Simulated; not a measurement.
# Habitual settings against a tight run: Al3Pd2 (P1, 5 atoms in the cell)

Self-consistent single point.

```
Al3Pd2
1.0
    4.21215     0.00000     0.00000
   -2.10608     3.64783     0.00000
    0.00000     0.00000     5.17238
Al Pd
3 2
Direct
  0.99608   0.00411   0.00056
  0.34039   0.66932   0.64753
  0.65646   0.33126   0.35014
  0.33655   0.67158   0.15593
  0.67052   0.32374   0.84584
```

Method of the run: r2SCAN, PAW files made with PBE (plane waves).

Base settings: basis.ecutwfc = 500 eV; kpoints.mp_grid.grid = 7 7 5; kpoints.mp_grid.shift = 0.5 0.5 0.5; hamiltonian.xc = r2scan; hamiltonian.pseudopotentials = {kind: paw} (the program's default PAW files); scf.occupations.method = cold; scf.occupations.width = 0.1 eV.

Tight run (finer mesh or higher cutoff; not a proven limit): basis.ecutwfc: 500 eV → 700 eV; kpoints.mp_grid.grid: 7 7 5 → 10 10 7; scf.convergence.dr2_threshold: default (1e-07 eV) → 1e-09 eV. It gave Fermi level (on the code's own zero) 12.35 eV; pressure 0.44 GPa; largest force (vector length) 0.624 eV/Å.

Quick runs, as changes from the base:
- A: the base itself
- B: basis.ecutwfc: 500 eV → 210 eV; kpoints.mp_grid.grid: 7 7 5 → 2 2 2; hamiltonian.xc: r2scan → lda [LDA (PW92)]
- C: basis.ecutwfc: 500 eV → 300 eV; kpoints.mp_grid.grid: 7 7 5 → 6 6 6; scf.convergence.dr2_threshold: default (1e-07 eV) → 0.001 eV
- D: basis.ecutwfc: 500 eV → 250 eV; kpoints.mp_grid.grid: 7 7 5 → 4 4 4; scf.occupations.method: cold → gaussian; scf.occupations.width: 0.1 eV → 0.136 eV
- E: basis.ecutwfc: 500 eV → 400 eV; kpoints.mp_grid.grid: 7 7 5 → 6 6 6; scf.occupations.method: cold → methfessel_paxton; scf.occupations.width: 0.1 eV → 0.136 eV
- F: basis.ecutwfc: 500 eV → 350 eV; kpoints.mp_grid.grid: 7 7 5 → 8 8 8

Energies are extrapolated to zero smearing width, which holds to low order in the width alone.

Dashes: energy of B, another energy zero; count of B, another kind of functional, whose work the count does not hold; time of B, C, D, E, under 30 s.

† marks runs with another functional, U, potentials or spin treatment: their distance from the tight run is not a convergence error alone.

The count of work is k-points × plane waves × bands × iterations; it is no time. Core times come from one kind of shared machine and are given to one figure; runs under 30 s give none.

Pressures in the table are the program's without its Pulay estimate, at a fixed set of plane waves; the tight run's value above holds the estimate.

The starting cell comes from a database of computed structures (which also holds hypothetical and non-ambient phases and stackings), without a prior relaxation at this level. Its atoms were displaced at random from the sites of space group no. 164. Spin polarisation is off.

| run | energy less tight (meV/atom) | pressure less tight (GPa) | largest miss in a force vector (eV/Å) | count of work / tight | core time / tight (rough) |
|---|---|---|---|---|---|
| A | -1.8 | -0.05 | 0.032 | 0.19 | 0.3 |
| B† | – | -144.23 | 0.301 | – | – |
| C | 68.3 | -6.30 | 0.029 | 0.046 | – |
| D | 616.8 | -41.31 | 0.069 | 0.018 | – |
| E | 3.7 | -0.02 | 0.019 | 0.12 | – |
| F | 8.2 | -0.55 | 0.016 | 0.23 | 0.3 |

Among the runs at the tight run's level, the energy misses run from 1.8 to 616.8 meV/atom.

Keys are those of the program.
